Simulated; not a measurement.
Pulling on the O3–H9 bond in CH6GeO (SMILES [CH3][GeH2][OH]) (multiplicity 1 held, fragments rigid). Energies count from the point at 0.962 Å.
Geometry at that point (charge 0, multiplicity 1):
```xyz
9

Ge    -0.09614     0.34000     0.08424
C      1.65914    -0.52983     0.11739
O     -1.33294    -0.80133    -0.55358
H     -0.14480     1.51237    -0.90726
H     -0.51198     0.79414     1.50268
H      1.64843    -1.37893     0.80094
H      2.42395     0.17363     0.44922
H      1.91367    -0.88401    -0.88098
H     -1.54413    -1.50765     0.06415
```

Signs of static correlation in cc-pVDZ, with CASSCF(4,3), from runs.

```tsv
R (Å)	T1 of restricted CCSD	⟨S²⟩ of UHF	largest double amplitude of restricted CCSD	weight of the CASSCF reference in MRCISD	CASSCF natural occupations
0.769	0.010	0.000	0.034	0.885	2.00 1.99 0.01
0.866	0.010	0.000	0.034	0.884	2.00 1.99 0.01
0.962	0.011	0.000	0.033	0.884	2.00 1.98 0.02
1.058	0.011	0.000	0.032	0.883	2.00 1.97 0.03
1.154	0.012	0.000	0.028	0.883	2.00 1.96 0.04
1.298	0.013	0.000	0.047	0.882	2.00 1.93 0.07
1.443	0.014	0.307	0.081	0.882	2.00 1.88 0.12
1.683	0.017	(withheld)	0.097	0.883	2.00 1.76 0.24
1.924	0.021	0.892	0.290	0.883	2.00 1.61 0.39
2.212	0.025	0.964	0.451	0.884	2.00 1.42 0.58
2.597	0.030	0.995	(withheld)	0.884	2.00 1.23 0.77
3.078	0.034	1.004	0.743	0.884	2.00 1.11 0.89
```

### Question
Some entries are withheld; supply them.

### Answer

- 1.683, ⟨S²⟩ of UHF: 0.733
- 2.597, largest double amplitude of restricted CCSD: 0.614

Doubts at one or more of the structures used: active orbitals that take no part (SC-NEVPT2 on CASSCF(4,3)/cc-pVDZ); a restricted determinant that unrestricted orbitals would lower (R-CCSD(T)/cc-pVDZ); other coupled-cluster roots lie near (R-CCSD(T)/cc-pVDZ); a spin-contaminated determinant (U-CCSD(T)/cc-pVDZ); T1 above 0.05 (U-CCSD(T)/cc-pVDZ); the program's own flag: other amplitudes (U-CCSD(T)/cc-pVDZ).
